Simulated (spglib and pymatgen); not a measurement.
Space group P321 (No. 150); a = b = 7.689 Å, c = 9.500 Å, α = β = 90.00°, γ = 120.00°

| atom | site | symmetry | x | y | z |
|---|---|---|---|---|---|
| Cs | 1a | 32. | 0.0000 | 0.0000 | 0.0000 |
| Cs | 2d | 3.. | 0.3333 | 0.6667 | 0.3405 |
| Bi | 2d | 3.. | 0.6667 | 0.3333 | 0.1866 |
| Cl | 3e | .2. | 0.0000 | 0.4824 | 0.0000 |
| Cl | 6g | 1 | 0.3408 | 0.1785 | 0.3349 |

Q: List all atoms of the conventional cell.

A: 14 atoms, in fractional coordinates:

```tsv
atom	x	y	z
Cs	0.0000	0.0000	0.0000
Cs	0.3333	0.6667	0.3405
Cs	0.6667	0.3333	0.6595
Bi	0.3333	0.6667	0.8134
Bi	0.6667	0.3333	0.1866
Cl	0.0000	0.4824	0.0000
Cl	0.4824	0.0000	0.0000
Cl	0.5176	0.5176	0.0000
Cl	0.1623	0.8215	0.6651
Cl	0.1785	0.3408	0.6651
Cl	0.3408	0.1785	0.3349
Cl	0.6592	0.8377	0.6651
Cl	0.8215	0.1623	0.3349
Cl	0.8377	0.6592	0.3349
```

Structure: Materials Project mp-1104268, relaxed with DFT. Analysis: spglib and pymatgen, 0.01 Å.
